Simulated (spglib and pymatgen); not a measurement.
**TmCuPbSe$_{3}$ in Cmc2₁**

```cif
data_Cu4Pb4Se12Tm4
_chemical_formula_sum 'Tm4 Cu4 Pb4 Se12'
_space_group_name_H-M_alt 'Cmc21'
_space_group_IT_number 36
_space_group_name_Hall 'C 2c -2'
_cell_length_a 4.04704
_cell_length_b 13.59459
_cell_length_c 10.54784
_cell_angle_alpha 90.000
_cell_angle_beta 90.000
_cell_angle_gamma 90.000
loop_
_atom_site_label
_atom_site_type_symbol
_atom_site_symmetry_multiplicity
_atom_site_Wyckoff_symbol
_atom_site_fract_x
_atom_site_fract_y
_atom_site_fract_z
_atom_site_occupancy
Tm1 Tm 4 a 0.00000 0.49921 0.00256 1
Cu1 Cu 4 a 0.00000 0.03392 0.25478 1
Pb1 Pb 4 a 0.00000 0.74284 0.24344 1
Se1 Se 4 a 0.00000 0.14133 0.06816 1
Se2 Se 4 a 0.00000 0.14167 0.44325 1
Se3 Se 4 a 0.00000 0.42360 0.25299 1
```

Question: How many optical modes are there at Γ, of which symmetry, and which show in IR and Raman spectra?

Answer: Point group mm2, 12 atoms in the primitive cell, 36 modes. Γ = 12A1 + 6A2 + 6B1 + 12B2. Acoustic: A1 + B1 + B2. IR active: 11A1 + 5B1 + 11B2. Raman active: 11A1 + 6A2 + 5B1 + 11B2. Silent: none. (Labels as in phonopy's character tables, standard setting.)

Coordinates from mp-865269 of the Materials Project (computed, not measured). Worked out with spglib and pymatgen to 0.01 Å.
